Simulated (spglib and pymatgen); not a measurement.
**CsReN₂ structure problem**

Space group Pbcm (No. 57); a = 8.5771 Å, b = 6.2031 Å, c = 12.3587 Å, α = 90.00°, β = 90.00°, γ = 90.00°

```
atom  site  symmetry       x       y       z
----  ----  --------  ------  ------  ------
Cs      4c       2..  0.1259  0.7500  0.0000
Cs      4d       ..m  0.6234  0.3164  0.2500
Re      4c       2..  0.3748  0.2500  0.0000
Re      4d       ..m  0.1243  0.2898  0.2500
N       4d       ..m  0.0157  0.5550  0.2500
N       8e         1  0.2483  0.2669  0.1248
N       4b        -1  0.5000  0.5000  0.5000
```

### Question
List the spots of the zero-order Laue zone for the beam along [100].

### Answer
one of each Friedel pair, out to 0.65 1/Å (kinematic intensities, thin crystal, no double diffraction; above 0.5 % of the strongest):

| hkl | g (1/Å) | d (Å) | I (%) |
|---|---|---|---|
| 020 | 0.322 | 3.102 | 81 |
| 004 | 0.324 | 3.090 | 100 |
| 021 | 0.332 | 3.008 | 7.9 |
| 0 2 -1 | 0.332 | 3.008 | 7.9 |
| 022 | 0.361 | 2.772 | 0.9 |
| 0 2 -2 | 0.361 | 2.772 | 0.9 |
| 023 | 0.404 | 2.478 | 4.7 |
| 0 2 -3 | 0.404 | 2.478 | 4.7 |
| 024 | 0.457 | 2.189 | 28 |
| 0 2 -4 | 0.457 | 2.189 | 28 |
| 025 | 0.517 | 1.933 | 3.1 |
| 0 2 -5 | 0.517 | 1.933 | 3.1 |
| 040 | 0.645 | 1.551 | 19 |
| 008 | 0.647 | 1.545 | 45 |
| 041 | 0.650 | 1.539 | 8.9 |
| 0 4 -1 | 0.650 | 1.539 | 8.9 |

Coordinates from mp-1097067 of the Materials Project (computed, not measured). By spglib and pymatgen, symprec 0.01 Å.
